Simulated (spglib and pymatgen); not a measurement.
The cell below is in an arbitrary setting: basis, origin, orientation and order of atoms are not standard.

```yaml
crystal:
  lattice:
    - [0.00000, 16.56250, 0.00000]
    - [13.60234, 0.00000, 3.88600]
    - [13.60234, 0.00000, 0.00000]
  atoms:
    - { symbol: Gd, position: [0.72897, 0.75496, 0.74828] }
    - { symbol: Gd, position: [0.34587, 0.75496, 0.03978] }
    - { symbol: Gd, position: [0.22897, 0.25496, 0.25128] }
    - { symbol: Gd, position: [0.84587, 0.25496, 0.95978] }
    - { symbol: Gd, position: [0.47647, 0.75496, 0.81118] }
    - { symbol: Gd, position: [0.01577, 0.25496, 0.74828] }
    - { symbol: Gd, position: [0.76827, 0.75496, 0.18838] }
    - { symbol: Gd, position: [0.39887, 0.25496, 0.03978] }
    - { symbol: Gd, position: [0.26827, 0.25496, 0.81118] }
    - { symbol: Gd, position: [0.89887, 0.75496, 0.95978] }
    - { symbol: Gd, position: [0.51577, 0.75496, 0.25128] }
    - { symbol: Gd, position: [0.97647, 0.25496, 0.18838] }
    - { symbol: In, position: [0.62237, 0.25496, 0.49978] }
    - { symbol: In, position: [0.12237, 0.25496, 0.49978] }
    - { symbol: In, position: [0.62237, 0.75496, 0.49978] }
    - { symbol: In, position: [0.12237, 0.75496, 0.49978] }
    - { symbol: S, position: [0.50627, 0.75496, 0.61208] }
    - { symbol: S, position: [0.22647, 0.25496, 0.02058] }
    - { symbol: S, position: [0.87607, 0.75496, 0.61098] }
    - { symbol: S, position: [0.33557, 0.75496, 0.68198] }
    - { symbol: S, position: [0.70747, 0.25496, 0.09508] }
    - { symbol: S, position: [0.37607, 0.25496, 0.38858] }
    - { symbol: S, position: [0.14297, 0.75496, 0.30878] }
    - { symbol: S, position: [0.36867, 0.75496, 0.38858] }
    - { symbol: S, position: [0.40917, 0.25496, 0.68198] }
    - { symbol: S, position: [0.86867, 0.25496, 0.61098] }
    - { symbol: S, position: [0.51827, 0.75496, 0.02058] }
    - { symbol: S, position: [0.73847, 0.75496, 0.38748] }
    - { symbol: S, position: [0.90917, 0.75496, 0.31758] }
    - { symbol: S, position: [0.23847, 0.25496, 0.61208] }
    - { symbol: S, position: [0.64297, 0.25496, 0.69078] }
    - { symbol: S, position: [0.53727, 0.25496, 0.90448] }
    - { symbol: S, position: [0.20747, 0.75496, 0.90448] }
    - { symbol: S, position: [0.83557, 0.25496, 0.31758] }
    - { symbol: S, position: [0.01827, 0.25496, 0.97898] }
    - { symbol: S, position: [0.10177, 0.75496, 0.69078] }
    - { symbol: S, position: [0.00627, 0.25496, 0.38748] }
    - { symbol: S, position: [0.72647, 0.75496, 0.97898] }
    - { symbol: S, position: [0.03727, 0.75496, 0.09508] }
    - { symbol: S, position: [0.60177, 0.25496, 0.30878] }
```

What is the symmetry of this crystal? Give space group, standard cell and sites.

Orthorhombic, point group mmm, Pearson symbol oP40; the primitive cell holds 40 atoms. Sites, in one of the equivalent choices of origin:

Space group Pnnm (No. 58); a = 13.6023 Å, b = 16.5625 Å, c = 3.8860 Å, α = 90.00°, β = 90.00°, γ = 90.00°

| atom | site | symmetry | x | y | z |
|---|---|---|---|---|---|
| Gd | 4g | ..m | 0.5400 | 0.2235 | 0.0000 |
| Gd | 4g | ..m | 0.3114 | 0.3541 | 0.0000 |
| Gd | 4g | ..m | 0.2485 | 0.6066 | 0.0000 |
| In | 2a | ..2/m | 0.0000 | 0.0000 | 0.0000 |
| In | 2c | ..2/m | 0.0000 | 0.5000 | 0.0000 |
| S | 4g | ..m | 0.1123 | 0.3839 | 0.0000 |
| S | 4g | ..m | 0.4047 | 0.0851 | 0.0000 |
| S | 4g | ..m | 0.1822 | 0.2132 | 0.0000 |
| S | 4g | ..m | 0.8090 | 0.0206 | 0.0000 |
| S | 4g | ..m | 0.0208 | 0.1041 | 0.5000 |
| S | 4g | ..m | 0.1112 | 0.7537 | 0.0000 |

The structure is the DFT-relaxed one (GGA, GGA+U or r2SCAN) of Materials Project entry mp-1200532. (spglib and pymatgen; tolerance 0.01 Å.)
